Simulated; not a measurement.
**Debugging a many-body input for HfS2 (1T monolayer)**

A first try at the G0W0 gap of HfS2 (1T monolayer), what the program said, and an input that works.

Main program and level: unnamed code; G0W0 on PBE, plane waves, PAW; PAW set soft_1.

## (1) Starting point

The cell holds 3 atoms: 1 Hf and 2 S. Its edges and angles: a = 3.622 Å, b = 3.622 Å, c = 29.000 Å, α = 90.0°, β = 90.0°, γ = 120.0°. Vacuum lies along c.

The structure was relaxed with PBE-D3(BJ). The runs that relaxed it are not among those shown. Spin-orbit coupling is left out unless a step names it. The Coulomb interaction is cut off across the vacuum.

## (2) First try

input.yaml reads:

```yaml
crystal:
  lattice:
    - [3.6221840922, 0.0, 0.0]
    - [-1.8110920461, 3.1369034411, 0.0]
    - [0.0, 0.0, 29.0]
  atoms:
    - { symbol: Hf, position: [0.0, 0.0, 0.5] }
    - { symbol: S, position: [0.3333333333, 0.6666666667, 0.5501038456] }
    - { symbol: S, position: [0.6666666667, 0.3333333333, 0.4498961544] }
  periodic: [true, true, false]
kpoints:
  mp_grid: { grid: [3, 3, 1] }
hamiltonian:
  xc: pbe
  pseudopotentials: { kind: paw, paw: { folder: soft_1 } }
scf:
  occupations: { method: fixed }
gw:
  n_empty_bands: 2
  ecut_chi: 80
  qp_bands: [v2, c2]
  qp_kpoints: band_edges
  screening: { model: contour_deformation }
```

On the command line:

```console
$ dft run input.yaml --threads 4 --pin off --max-ram 17510MiB --backend cpu --events-out ev --progress --plain --runs-dir out
```

Numbers of over 12 decimals in the logs are rounded to 6 here.

Log:

```text
Engine: dft, aarch64-unknown-linux-gnu
Pseudopotentials: kind: paw
Pseudopotential: Hf, paw, valence charge 26, recommended cutoff 420 eV (normal), soft_1/Hf.paw
Pseudopotential: S, paw, valence charge 6, recommended cutoff 420 eV (normal), soft_1/S.paw
Functional definition: PBE
  parameter kappa = 0.804
  parameter beta = 0.066725
  exchange = pbe_x(kappa = kappa, mu = beta*pi^2/3)
  correlation = pbe_c(beta = beta)
Crystal: 3 atoms, lattice volume = 329.511 Å³
Basis set: ecut = 420 eV, 6337 PW (Γ)
Bands: 23, of which v1, the nominal top of the filled ones, is band 19 counted from 1 (18 counted from 0)
Symmetry: 12 space group operations
Space group: P-3m1 (ITA 164), of the structure as read, at distance tolerance 6.9e-5 Å
k-points: 3 of 9
Non-local potential: Hf, projectors of the file, l = 0: 3, l = 1: 2, l = 2: 2, l = 3: 3
Non-local potential: S, projectors of the file, l = 0: 2, l = 1: 2, l = 2: 1
PAW form: soft (Blöchl's): semilocal exchange-correlation on the pseudo side does not see the compensation charge
PAW one-centre angular grid: Hf, 590 points (default); XC on 64 Gauss nodes
PAW one-centre angular grid: S, 110 points (default); XC on 64 Gauss nodes
Initial density: superposition of atomic densities (neutral atoms: chi_scale 0, normalization atom)
Initial wavefunctions: pseudopotential atomic-orbital guess
Functional: x = pbe(κ = 0.804, μ = 0.219515), c = pbe(β = 0.066725)
SCF iter   1: F=—  HF=-17531.809488 eV  |F-HF|=—  |Δ(HF+E_count)|=         —  Δρ=2.47e-2  dr2=3.25e0  ethr=3.10e-3  ⟨swp⟩=7.3  Hψ=404  notcnv=0  defer=4
preconditioner: auto → none  [insulator: Δε(μ)=2.397 eV  Ē_g=11.583 eV  n_scr=16 (ndim 8)  ℏωp=11.2 eV  f_vac=0.769  ε∞_Penn≈1.9]
SCF iter   2: F=—  HF=-17531.046123 eV  |F-HF|=—  |Δ(HF+E_count)|=   7.63e-1  Δρ=1.29e-2  dr2=1.09e0  ethr=3.10e-3  ⟨swp⟩=4.7  Hψ=206  notcnv=0  defer=5
SCF iter   3: F=—  HF=-17530.886291 eV  |F-HF|=—  |Δ(HF+E_count)|=   1.60e-1  Δρ=6.63e-3  dr2=3.18e-1  ethr=2.86e-3  ⟨swp⟩=4.7  Hψ=175  notcnv=0  defer=5
SCF iter   4: F=—  HF=-17530.833480 eV  |F-HF|=—  |Δ(HF+E_count)|=   5.28e-2  Δρ=3.38e-3  dr2=3.37e-2  ethr=8.37e-4  ⟨swp⟩=3.3  Hψ=139  notcnv=0  defer=5
SCF iter   5: F=—  HF=-17530.833418 eV  |F-HF|=—  |Δ(HF+E_count)|=   6.17e-5  Δρ=9.82e-4  dr2=2.29e-3  ethr=8.86e-5  ⟨swp⟩=3.7  Hψ=168  notcnv=0  defer=5
SCF iter   6: F=—  HF=-17530.832605 eV  |F-HF|=—  |Δ(HF+E_count)|=   8.13e-4  Δρ=2.06e-4  dr2=1.15e-4  ethr=6.03e-6  ⟨swp⟩=3.7  Hψ=197  notcnv=0  defer=5
SCF iter   7: F=—  HF=-17530.832592 eV  |F-HF|=—  |Δ(HF+E_count)|=   1.33e-5  Δρ=7.41e-5  dr2=2.42e-5  ethr=3.04e-7  ⟨swp⟩=2.7  Hψ=143  notcnv=0  defer=5
SCF iter   8: F=—  HF=-17530.832585 eV  |F-HF|=—  |Δ(HF+E_count)|=   6.81e-6  Δρ=1.96e-5  dr2=1.18e-6  ethr=6.36e-8  ⟨swp⟩=3.0  Hψ=129  notcnv=0  defer=5
SCF iter   9: F=-17530.832585 eV  HF=-17530.832585 eV  |F-HF|=1.64e-8  |Δ(HF+E_count)|=   1.31e-7  Δρ=4.35e-6  dr2=3.19e-8  ethr=2.63e-10  ⟨swp⟩=12.7  Hψ=515  notcnv=0
SCF 1 converged in 9 iterations: F = -17530.832585 eV  dr2 = 3.19e-8
[...]
NSCF: frozen V_eff on 3 k-points
SCF converged after 9 iterations
Free energy (F): -17530.832585 eV
Harris-Foulkes:  -17530.832585 eV  (|F-HF|=1.64e-8)
Internal energy: -17530.832585 eV  (E = F + TS)
E sigma→0 (E₀):  -17530.832585 eV
Fermi energy:    -6.289131 eV
--- Per-component energies (eV) ---
  E_band       = -790.451127
  E_kinetic    = 616.455281
  E_local      = -78380.458985  (includes V_loc(G=0)·N_el)
  E_nonlocal   = 130.159194
  E_hartree    = 38670.856796
  E_xc         = -443.899216
  E_vxc        = -419.519446  (∫ρ·V_xc dr)
  E_paw        = -8914.848324  (= ΣΔE_a)
  E_vpaw       = -78.802775  (= ΣTr[D̂ρ^β])
  E_aug_tail   = 0.000081  (compensation charges beyond the density's cutoff)
  E_ewald      = 30790.902587
  E_smearing   = -0.000000  (= −TS)
  E_closure    = -0.000000  (closes the sum)
  Σ components = -17530.832585   (vs F -17530.832585, Δ=0.00e0)
--- Band table (eV) ---
  k-point 0: bands = [... 15 lower, -8.9412, -7.2152, -6.2891, -6.2891, -4.3089, -4.3089, -3.6021, -1.0144]
  k-point 1: bands = [... 15 lower, -8.8626, -8.6779, -7.3432, -7.2095, -4.9478, -2.6143, -2.3914, -0.6289]
  k-point 2: bands = [... 15 lower, -9.7684, -8.2031, -8.2031, -8.1123, -3.5659, -2.7310, -2.7310, -0.4188]
Error: G₀W₀ refused: the quasiparticle rows reach c2, inside the degenerate multiplet of c2 to c3 at k-index 2, which gw.n_empty_bands = 2 cuts: a row's own level would stand in its own sum at a weight under one; raise gw.n_empty_bands to 3 or more, or end gw.qp_bands at c1 or below
```

Elapsed: 1.3 s, on 4 threads of Arm Neoverse V1, shared host; peak memory 0.44 GiB.

Q: What is the fault?

The self-consistent loop converged; the step after it was not made. The program's words: G₀W₀ refused: the quasiparticle rows reach c2, inside the degenerate multiplet of c2 to c3 at k-index 2, which gw.n_empty_bands = 2 cuts: a row's own level would stand in its own sum at a weight under one; raise gw.n_empty_bands to 3 or more, or end gw.qp_bands at c1 or below

The fault: two empty bands. The screening and the self-energy are sums over empty states, and two bands hold almost none of them; where the cut also splits a degenerate level, the program refuses for that.

## (3) A better input

Now the one-shot GW correction: screening in the RPA, then the self-energy of the levels asked for. This step takes PAW set soft_1 files.

Changes to input.yaml since step 2:

```diff
@@ -11,3 +11,3 @@
 kpoints:
-  mp_grid: { grid: [3, 3, 1] }
+  mp_grid: { grid: [6, 6, 1] }
 hamiltonian:
@@ -18,4 +18,4 @@
 gw:
-  n_empty_bands: 2
-  ecut_chi: 80
+  n_empty_bands: 196
+  ecut_chi: 41
   qp_bands: [v2, c2]
```

Log:

```text
[...]
Crystal: 3 atoms, lattice volume = 329.511 Å³
Basis set: ecut = 420 eV, 6337 PW (Γ)
Bands: 23, of which v1, the nominal top of the filled ones, is band 19 counted from 1 (18 counted from 0)
Symmetry: 12 space group operations
[...]
k-points: 7 of 36
[...]
SCF iter   1: F=—  HF=-17531.934597 eV  |F-HF|=—  |Δ(HF+E_count)|=         —  Δρ=2.39e-2  dr2=3.04e0  ethr=3.10e-3  ⟨swp⟩=7.1  Hψ=902  notcnv=0  defer=11
[...]
SCF iter   9: F=-17531.032291 eV  HF=-17531.032291 eV  |F-HF|=5.57e-8  |Δ(HF+E_count)|=   6.89e-8  Δρ=3.08e-6  dr2=6.23e-8  ethr=2.63e-10  ⟨swp⟩=13.3  Hψ=988  notcnv=0
SCF 1 converged in 9 iterations: F = -17531.032291 eV  dr2 = 6.23e-8
[...]
NSCF: frozen V_eff on 7 k-points
G₀W₀ screening: q 1/7
[... further progress lines ...]
SCF converged after 9 iterations
Free energy (F): -17531.032291 eV
[...]
Internal energy: -17531.032291 eV  (E = F + TS)
[...]
0    18     -6.3411   -18.6225     2.0488   -16.3284  0.7360    -6.5882    -6.5864  root
     0    19     -6.3411   -18.6225     2.0488   -16.3284  0.7360    -6.5882    -6.5864  root
     0    20     -4.2905   -10.7608    -4.1669   -15.9050  0.7385    -3.2730    -3.3132  root
     0    21     -4.2905   -10.7608    -4.1669   -15.9050  0.7385    -3.2730    -3.3132  root
     1    18     -6.9286   -18.1293     1.9992   -15.8463  0.7308    -7.2149    -7.2124  root
     1    19     -6.8538   -17.8852     2.3618   -15.1564  0.7243    -7.2256    -7.2208  root
     1    20     -4.4287   -10.4173    -3.9424   -15.2824  0.7399    -3.4713    -3.5060  root
     1    21     -3.5145   -11.2166    -4.3136   -16.5180  0.7253    -2.4799    -2.5267  root
[...]
6    18     -8.2329   -18.3721     2.8539   -15.1577  0.6865    -8.5993    -8.5934  root
     6    19     -8.1519   -18.1485     2.9472   -14.7276  0.7032    -8.6350    -8.6256  root
     6    20     -3.5358   -10.2891    -4.5699   -15.8181  0.7325    -2.5302    -2.5767  root
     6    21     -2.7287   -10.9503    -4.6190   -16.5576  0.7084    -1.6963    -1.7403  root
[key lines of the parts left out:]
Fermi energy:    -6.341143 eV
```

Run time: 36 s. Hardware: 4 threads; peak memory 1.2 GiB; 2.3 min of CPU time.

This step gave:

```yaml
bands_summed: 215
plane_waves_in_the_screening_matrix: 169
q_points_in_the_mesh: 36
g0w0_gap_on_the_mesh: 2.311 eV
k_of_the_valence_top: 0, 0, 0
k_of_the_conduction_bottom: 0, -0.5, 0
starting_gap_on_the_mesh: 1.219 eV
z_at_the_valence_top: 0.7360
z_at_the_conduction_bottom: 0.7436
least_direct_g0w0_gap_on_the_computed_points: 3.273 eV
```

The gap on the mesh goes from 1.22 eV to 2.31 eV, a correction of +1.09 eV. Between the two edge states, bare exchange in place of the xc potential would open the gap by 6.60 eV, and correlation takes back 5.51 eV.

## (4) Results

```yaml
first_try: the many-body step was refused after 1.3 s
better_run: G0W0 gap on the mesh 2.31 eV (6×6×1 mesh, 196 empty bands, screening to 41 eV, PAW set soft_1 files)
```

**Reading.** The second run differs in: mesh, empty bands and screening cutoff (eV). Bands and cutoff are finite, so the gap is not at the basis limit. The miss can reach some tenths of an eV and take either sign; the mesh is an error of its own. The mesh in the plane is coarse for a sheet; gap and any exciton binding can still move on denser ones. The many-body steps are scalar-relativistic: spin-orbit coupling is not in them.

[Paths, hosts, dates, memory and timing lines, banners, echoed tables and standing remarks are left out of the program output.]

[Logs are printed without paths, hosts, clocks, repeated set-up lines and the standing remarks that a program may print on its own settings, such as how far it seeks lower states.]

[Runs of the session that timed out or met a known fault of the program may be left out.]

[Cells called generated may have been cut or substituted from an entry of the Crystallography Open Database or the Materials Project.]

[Hosts, paths, dates, database ids (printed as entryN), source tags and the programs' standing remarks are cut or masked in the printed files.]
